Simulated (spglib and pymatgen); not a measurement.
Space group Pnma (No. 62); a = 5.9332 Å, b = 7.0065 Å, c = 4.8001 Å, α = 90.00°, β = 90.00°, γ = 90.00°

```csv
atom,site,symmetry,x,y,z
Tl,4c,.m.,0.3702,0.2500,0.0402
F,8d,1,0.1636,0.0667,0.3424
F,4c,.m.,0.0337,0.2500,0.8721
```

Problem. Decompose the zone-centre vibrations into irreducible representations and say which are IR or Raman active.

Solution. Point group mmm, 16 atoms in the primitive cell, 48 modes. Γ = 7Ag + 5B1g + 7B2g + 5B3g + 5Au + 7B1u + 5B2u + 7B3u. Acoustic: B1u + B2u + B3u. IR active: 6B1u + 4B2u + 6B3u. Raman active: 7Ag + 5B1g + 7B2g + 5B3g. Silent: 5Au. (Labels as in phonopy's character tables, standard setting.)

Coordinates from mp-2632 of the Materials Project (computed, not measured). Worked out with spglib and pymatgen to 0.01 Å.
